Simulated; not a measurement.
# Convergence study of the k-point mesh for AlN (Fm-3m, 2 atoms in the cell)

```
CELL_PARAMETERS angstrom
      0.00000     2.04469     2.04469
      2.04469     0.00000     2.04469
      2.04469     2.04469     0.00000
ATOMIC_POSITIONS crystal
  Al 0.50000 0.50000 0.50000
  N  0.00000 0.00000 0.00000
```

Method: LDA (PW92), default PAW files made with PBE (plane waves).

Base settings: basis.ecutwfc = 30.9 Ry; kpoints.mp_grid.grid = 10 10 10; hamiltonian.xc = lda; hamiltonian.pseudopotentials = {kind: paw} (the program's default PAW files); scf.occupations.method = fixed.

The second cell is the first with its lattice scaled by 0.98.

Only quantities that move along the ladder and can be compared are tabulated.

The count of work is k-points × plane waves × bands × iterations; it is no time. 

The starting cell comes from a database of computed structures (which also holds hypothetical and non-ambient phases and stackings), without a prior relaxation at this level. Its lattice was rescaled by up to half a per cent. In the base run, with a pressure of about -14 GPa the cell is away from its equilibrium volume at this level. The program's pressure includes its estimate of the finite-basis (Pulay) stress.

```tsv
kpoints.mp_grid.grid	free energy less the last step's (meV/atom)	energy of the compressed cell less the first (meV/atom)	pressure (GPa)	gap on the mesh (eV)	count of work / last
2 2 2	1112.56	-2.21	-8.64	3.494	0.0040
3 3 3	194.96	-19.28	-13.50	5.197	0.0053
4 4 4	41.45	-22.15	-14.34	4.097	0.011
5 5 5	10.15	-22.59	-14.40	4.748	0.013
6 6 6	2.78	-22.79	-14.37	4.146	0.021
7 7 7	0.82	-22.75	-14.35	4.465	0.027
8 8 8	0.21	-22.62	-14.34	4.150	0.039
9 9 9	0.03	-22.64	-14.34	4.343	0.047
10 10 10	0.07	-22.63	-14.35	4.151	0.062
11 11 11	0.02	-22.60	-14.34	4.280	0.074
12 12 12	0.03	-22.66	-14.34	4.151	0.096
13 13 13	-0.01	-22.58	-14.34	4.243	0.11
15 15 15	-0.01	-22.60	-14.34	4.220	0.16
16 16 16	0.00	-22.64	-14.34	4.151	0.19
18 18 18	0.00	-22.62	-14.34	4.151	0.26
20 20 20	-0.01	-22.61	-14.34	4.151	0.34
22 22 22	0.00	-22.61	-14.34	4.151	0.44
24 24 24	0.01	-22.61	-14.34	4.151	0.55
27 27 27	0.00	-22.62	-14.34	4.173	0.74
30 30 30	0.00	-22.61	-14.34	4.151	1.0
```

Coarsest kpoints.mp_grid.grid that holds the energy of the compressed cell less the first within 0.2 meV/atom of the last step, with all finer ones: 5 5 5, at 0.013 of the last step's count of work; the step before is off by 0.46 meV/atom.

Coarsest kpoints.mp_grid.grid that holds the free energy within 0.5 meV/atom of the last step, with all finer ones: 8 8 8, at 0.039 of the last step's count of work; the step before is off by 0.82 meV/atom.

The energy difference between the two cells stays within 1 meV/atom of the last step's from 4 4 4 on, the total only from 7 7 7 on: much of the error is common to both cells and cancels.

The gap on the mesh jumps up and down from mesh to mesh; it is no smooth measure of convergence.

Keys are those of the program.
